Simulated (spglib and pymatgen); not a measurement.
Space group Imma (No. 74); a = 4.138 Å, b = 4.233 Å, c = 15.455 Å, α = β = γ = 90.00°

```csv
atom,site,symmetry,x,y,z
Pr,4e,mm2,0.0000,0.2500,0.6309
Si,4e,mm2,0.0000,0.2500,0.2118
Ge,4e,mm2,0.0000,0.2500,0.0479
```

Question: What layers does a cut along (001) meet, and what is the surface unit cell?

Answer: Surface mesh 4.138 Å × 4.233 Å, angle 90.0°, area 17.51 Å². The stacking repeats (up to a lateral shift) every 7.727 Å. Layers (atoms within 0.1 Å grouped), per mesh:

```tsv
layer	height (Å)	atoms	gap to next (Å)
1	0.00	Ge	1.28
2	1.28	Pr	1.25
3	2.53	Si	1.18
4	3.71	Si	1.25
5	4.96	Pr	1.28
6	6.25	Ge	1.48
```

Structure: Materials Project mp-1077510, relaxed with DFT. By spglib and pymatgen, symprec 0.01 Å.
